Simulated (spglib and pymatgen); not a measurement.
Space group R-3m, hexagonal axes (No. 166); a = b = 3.875 Å, c = 21.111 Å, α = β = 90.00°, γ = 120.00°

```tsv
atom	site	symmetry	x	y	z
Y	6c	3m	0.0000	0.0000	0.4098
Co	6c	3m	0.0000	0.0000	0.1703
```

All Y atoms are moved by 0.15 Å along [001], the rest is kept.

### Question
Give the symmetry of the changed crystal and its independent sites.

### Answer
Trigonal, point group 3m (order 6, from 12), Pearson symbol hR4. (No energy is implied.) Sites in one of the equivalent settings:

Space group R3m, hexagonal axes (No. 160); a = b = 3.8752 Å, c = 21.1110 Å, α = β = 90.00°, γ = 120.00°

| atom | site | symmetry | x | y | z |
|---|---|---|---|---|---|
| Y | 3a | 3m | 0.0000 | 0.0000 | 0.4169 |
| Y | 3a | 3m | 0.0000 | 0.0000 | 0.5973 |
| Co | 3a | 3m | 0.0000 | 0.0000 | 0.8297 |
| Co | 3a | 3m | 0.0000 | 0.0000 | 0.1703 |

Structure: Materials Project mp-865373, relaxed with DFT. By spglib and pymatgen, symprec 0.01 Å.
